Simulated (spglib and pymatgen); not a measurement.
Simulated powder pattern, Fe Kα, λ = 1.93735 Å (kinematic, ideal powder, no thermal factors, no anomalous dispersion; the 14 strongest lines at most, above 1 %, up to 2θ = 90°):

```csv
2θ (°),I/Imax (%)
13.08,34
26.34,19
29.92,25
30.36,66
38.28,84
40.28,100
42.85,82
46.48,66
46.76,38
47.61,33
53.39,32
65.06,20
73.42,17
78.05,35
```

**Question.** To which candidate does the pattern belong?
A. Cs6Br4O, R-3c, hexagonal axes (No. 167), a = b = 13.7670 Å, c = 17.4936 Å, α = β = 90.00°, γ = 120.00°
B. Eu4Br6O, P6₃mc (No. 186), a = b = 9.8194 Å, c = 7.5055 Å, α = β = 90.00°, γ = 120.00°
C. NbBr3O, P2₁/c (No. 14), a = 3.9385 Å, b = 11.9369 Å, c = 12.5433 Å, α = γ = 90.00°, β = 107.76°
D. Ba4Br6O, P6₃mc (No. 186), a = b = 10.4516 Å, c = 7.9914 Å, α = β = 90.00°, γ = 120.00°

**Answer.** B, Eu4Br6O, P6₃mc (No. 186), a = b = 9.8194 Å, c = 7.5055 Å, α = β = 90.00°, γ = 120.00°

Other candidates: Cs6Br4O, DFT-relaxed, Materials Project mp-1178399; NbBr3O, DFT-relaxed, Materials Project mp-1220556; Ba4Br6O, DFT-relaxed, Materials Project mp-555218.

Structure: Materials Project mp-559031, relaxed with DFT. Analysis: spglib and pymatgen, 0.01 Å.
